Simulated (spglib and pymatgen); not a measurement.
**LuAu3 structure problem**

```cif
data_Au6Lu2
_chemical_formula_sum 'Lu2 Au6'
_space_group_name_H-M_alt 'Pmmn :1'
_space_group_IT_number 59
_space_group_name_Hall 'P 2 2ab -1ab'
_cell_length_a 4.93175
_cell_length_b 6.03501
_cell_length_c 5.08390
_cell_angle_alpha 90.000
_cell_angle_beta 90.000
_cell_angle_gamma 90.000
loop_
_space_group_symop_operation_xyz
  'x, y, z'
  '-x, -y, z'
  'x+1/2, -y+1/2, -z'
  '-x+1/2, y+1/2, -z'
  '-x+1/2, -y+1/2, -z'
  'x+1/2, y+1/2, -z'
  '-x, y, z'
  'x, -y, z'
loop_
_atom_site_label
_atom_site_type_symbol
_atom_site_symmetry_multiplicity
_atom_site_Wyckoff_symbol
_atom_site_fract_x
_atom_site_fract_y
_atom_site_fract_z
_atom_site_occupancy
Lu1 Lu 2 a 0.00000 0.00000 0.34506 1
Au1 Au 2 b 0.00000 0.50000 0.33729 1
Au2 Au 4 e 0.50000 0.24583 0.16165 1
```

Q: List the strongest reflections for Cu Kα radiation (λ = 1.54184 Å).

A: Simulated powder pattern, Cu Kα, λ = 1.54184 Å (kinematic, ideal powder, no thermal factors, no anomalous dispersion; the 30 strongest lines at most, above 1 %, up to 2θ = 90°):

| 2θ (°) | I/Imax (%) | hkl |
|---|---|---|
| 34.57 | 28 | (021) |
| 35.31 | 8.6 | (002) |
| 36.44 | 43 | (200) |
| 39.23 | 100 | (121) |
| 39.90 | 54 | (102) |
| 51.10 | 19 | (221) |
| 51.64 | 5.9 | (202) |
| 61.46 | 9.5 | (040) |
| 62.90 | 18 | (023) |
| 67.44 | 21 | (321) |
| 67.90 | 12 | (302) |
| 72.91 | 2.2 | (042) |
| 73.60 | 11 | (240) |
| 74.68 | 2.2 | (004) |
| 74.93 | 21 | (223) |
| 75.82 | 17 | (142) |
| 77.40 | 5.0 | (400) |
| 77.57 | 6.0 | (104) |
| 84.35 | 3.0 | (242) |
| 86.06 | 3.1 | (204) |
| 87.62 | 4.3 | (421) |
| 88.04 | 1.4 | (402) |

Coordinates from mp-1025526 of the Materials Project (computed, not measured). By spglib and pymatgen, symprec 0.01 Å.
